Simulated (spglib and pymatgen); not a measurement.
Simulated powder pattern, Co Kα, λ = 1.79026 Å (kinematic, ideal powder, no thermal factors, no anomalous dispersion; the 14 strongest lines at most, above 1 %, up to 2θ = 90°):

```json
[
 {"2θ (°)": "29.88", "I/Imax (%)": "100"},
 {"2θ (°)": "34.63", "I/Imax (%)": "52"},
 {"2θ (°)": "49.79", "I/Imax (%)": "48"},
 {"2θ (°)": "59.15", "I/Imax (%)": "48"},
 {"2θ (°)": "62.07", "I/Imax (%)": "14"},
 {"2θ (°)": "73.07", "I/Imax (%)": "8.1"},
 {"2θ (°)": "80.89", "I/Imax (%)": "21"},
 {"2θ (°)": "83.45", "I/Imax (%)": "19"}
]
```

Task: To which candidate does the pattern belong?
A) Li2Ga7, Cm (No. 8), a = 12.1407 Å, b = 8.3754 Å, c = 7.3616 Å, α = γ = 90.00°, β = 115.28°
B) Sr3Li2, P4₂/mnm (No. 136), a = b = 9.8013 Å, c = 8.7811 Å, α = β = γ = 90.00°
C) Li3Pt, Fm-3m (No. 225), a = b = c = 6.0148 Å, α = β = γ = 90.00°
D) Li7Ge2, Cmmm (No. 65), a = 9.1136 Å, b = 13.0723 Å, c = 4.4576 Å, α = β = γ = 90.00°

Result: C, Li3Pt, Fm-3m (No. 225), a = b = c = 6.0148 Å, α = β = γ = 90.00°

Other candidates: Sr3Li2, DFT-relaxed, Materials Project mp-7507; Li2Ga7, DFT-relaxed, Materials Project mp-1222769; Li7Ge2, DFT-relaxed, Materials Project mp-29630.

The structure is the DFT-relaxed one (GGA, GGA+U or r2SCAN) of Materials Project entry mp-867227. By spglib and pymatgen, symprec 0.01 Å.
